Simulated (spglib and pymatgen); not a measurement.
Total pair distribution g(r) of the ideal crystal, all pairs weighted alike, broadened by a Gaussian of σ = 0.08 Å:

| r (Å) | g(r) |
|---|---|
| 2.3 | 0.00 |
| 2.4 | 0.04 |
| 2.5 | 1.10 |
| 2.6 | 6.49 |
| 2.7 | 8.14 |
| 2.8 | 2.17 |
| 2.9 | 0.12 |
| 3.0 | 0.00 |
| 3.1 | 0.00 |
| 3.2 | 0.00 |
| 3.3 | 0.00 |
| 3.4 | 0.00 |
| 3.5 | 0.01 |
| 3.6 | 0.25 |
| 3.7 | 1.51 |
| 3.8 | 2.06 |
| 3.9 | 0.64 |
| 4.0 | 0.05 |
| 4.1 | 0.00 |
| 4.2 | 0.00 |
| 4.3 | 0.00 |
| 4.4 | 0.14 |
| 4.5 | 1.95 |
| 4.6 | 5.74 |
| 4.7 | 3.67 |
| 4.8 | 0.51 |
| 4.9 | 0.02 |
| 5.0 | 0.00 |
| 5.1 | 0.03 |
| 5.2 | 0.54 |
| 5.3 | 2.01 |
| 5.4 | 1.63 |
| 5.5 | 0.29 |
| 5.6 | 0.01 |
| 5.7 | 0.02 |
| 5.8 | 0.47 |
| 5.9 | 2.52 |
| 6.0 | 3.15 |

Q: To which candidate does the pair distribution belong?
(A) NiIr3, I4/mmm (No. 139), a = b = 3.7619 Å, c = 7.6028 Å, α = β = γ = 90.00°
(B) Ni19Ge12, C2 (No. 5), a = 11.6507 Å, b = 6.7117 Å, c = 10.0632 Å, α = γ = 90.00°, β = 90.07°
(C) FeNi3, I4/mmm (No. 139), a = b = 3.5340 Å, c = 7.0792 Å, α = β = γ = 90.00°
(D) TiNi, Pmma (No. 51), a = 4.0860 Å, b = 2.8562 Å, c = 4.5868 Å, α = β = γ = 90.00°

A: A, NiIr3, I4/mmm (No. 139), a = b = 3.7619 Å, c = 7.6028 Å, α = β = γ = 90.00°

Other candidates: TiNi, DFT-relaxed, Materials Project mp-603347; FeNi3, DFT-relaxed, Materials Project mp-1007855; Ni19Ge12, DFT-relaxed, Materials Project mp-30082.

The structure is the DFT-relaxed one (GGA, GGA+U or r2SCAN) of Materials Project entry mp-1186350. Analysis: spglib and pymatgen, 0.01 Å.
